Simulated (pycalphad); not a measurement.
All values are pycalphad results on the COST 507 light-alloy database (1999) (1 atm), not direct measurements. These are 1990s assessments: newer ones move some temperatures and phases. Not assessed as a whole: an extrapolation from subsystems, which can miss ternary compounds.

### Question
How does the equilibrium phase assembly of Al-0.9308Cu-1.371Cr (wt.%) change on cooling from 1850 K to 530 K?

### Answer
```csv
T (K),phases above,phases below
1026.8,LIQUID,AL13CR2 + LIQUID
932.2,AL13CR2 + LIQUID,AL13CR2 + FCC_A1 + LIQUID
908.9,AL13CR2 + FCC_A1 + LIQUID,AL13CR2 + FCC_A1
634.6,AL13CR2 + FCC_A1,AL13CR2 + ALCU_THETA + FCC_A1
```
Changes were sought between steps of 40 K, so a narrower field can be missed.

Database names, with the compositions (at.%) that they take in these runs: AL13CR2: Al 87 Cr 13; ALCU_THETA: Al 67 Cu 33. FCC_A1 is fcc.
